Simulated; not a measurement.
Worked example: self-consistent single point of PtS (P4_2/mmc, 4 atoms in the cell) in the unnamed code.

Computed with PBEsol, default PAW files made with PBE (plane waves; the unnamed code).

```yaml
crystal:
  lattice:
    - [3.44589, 0.00000, 0.00000]
    - [0.00000, 3.44589, 0.00000]
    - [0.00000, 0.00000, 6.03127]
  atoms:
    - { symbol: Pt, position: [0.50000, 0.00000, 0.50000] }
    - { symbol: Pt, position: [0.00000, 0.50000, 0.00000] }
    - { symbol: S, position: [0.00000, 0.00000, 0.75000] }
    - { symbol: S, position: [0.00000, 0.00000, 0.25000] }
```

Reference input (self-consistent single point, DFT, HSE06, plane waves, default PAW files made with PBE): basis.ecutwfc = 420 eV; kpoints.mp_grid.grid = 5 5 3; hamiltonian.xc = hse06; hamiltonian.pseudopotentials = {kind: paw} (the program's default PAW files); scf.occupations.method = gaussian; scf.occupations.width = 0.01 eV. This run's input differs from it in these lines:

Input for the unnamed code:
```diff
@@ -16,3 +16,3 @@
 hamiltonian:
-  xc: hse06
+  xc: pbesol
   pseudopotentials: { kind: paw }
```

Output (repeated stretches shortened):

```
SCF iter   1: F=—  HF=-26539.276497 eV  |F-HF|=—  |Δ(HF+E_count)|=         —  Δρ=6.61e-3  dr2=3.42e-2  ethr=1.77e-3  ⟨swp⟩=6.0  Hψ=1521  notcnv=0
all-band conjugate gradients solve this SCF's bands
preconditioner: auto → none
SCF iter   2: F=—  HF=-26539.267698 eV  |F-HF|=—  |Δ(HF+E_count)|=   8.80e-3  Δρ=2.59e-3  dr2=3.53e-3  ethr=7.12e-5  ⟨swp⟩=2.2  Hψ=681  notcnv=0  defer=12
SCF iter   3: F=—  HF=-26539.267791 eV  |F-HF|=—  |Δ(HF+E_count)|=   9.35e-5  Δρ=1.46e-3  dr2=1.81e-3  ethr=7.35e-6  ⟨swp⟩=2.2  Hψ=581  notcnv=0  defer=12
SCF iter   4: F=—  HF=-26539.267504 eV  |F-HF|=—  |Δ(HF+E_count)|=   2.87e-4  Δρ=5.37e-4  dr2=9.68e-5  ethr=3.77e-6  ⟨swp⟩=2.0  Hψ=513  notcnv=0  defer=12
SCF iter   5: F=—  HF=-26539.267608 eV  |F-HF|=—  |Δ(HF+E_count)|=   1.04e-4  Δρ=3.96e-5  dr2=4.52e-7  ethr=2.02e-7  ⟨swp⟩=2.5  Hψ=580  notcnv=0  defer=12
SCF iter   6: F=-26539.267609 eV  HF=-26539.267609 eV  |F-HF|=2.90e-8  |Δ(HF+E_count)|=   8.06e-7  Δρ=9.49e-6  dr2=1.86e-8  ethr=2.08e-10  ⟨swp⟩=8.7  Hψ=1452  notcnv=0
SCF 1 converged in 6 iterations: F = -26539.267609 eV  dr2 = 1.86e-8
Free energy (F): -26539.267609 eV
Internal energy: -26539.267609 eV  (E = F + TS)
E sigma→0 (E₀):  -26539.267609 eV
Fermi energy:    13.154311 eV
--- Forces (eV/Å), atoms counted from 1 ---
  atom   1  Pt     0.00000000    -0.00000000     0.00000000
   [... zero for the other atoms too ...]
--- Stress (GPa, compression-positive) ---
        3.050540       0.000000       0.000000
        0.000000       3.050540       0.000000
        0.000000       0.000000       4.457457
  P = ⅓ Tr σ = 3.5195 GPa (35.195 kbar)
  The stress holds the Pulay correction. Without it, at fixed plane waves, as pw.x and ABINIT print it: P = 3.4742 GPa
```

The run converged in 6 iterations. 

The starting cell comes from a database of computed structures (which also holds hypothetical and non-ambient phases and stackings), without a prior relaxation at this level. Its lattice was rescaled by a random factor within 2.5 % of one. With a pressure of about 4 GPa the cell is away from its equilibrium volume at this level. The unnamed code's pressure includes its estimate of the finite-basis (Pulay) stress.
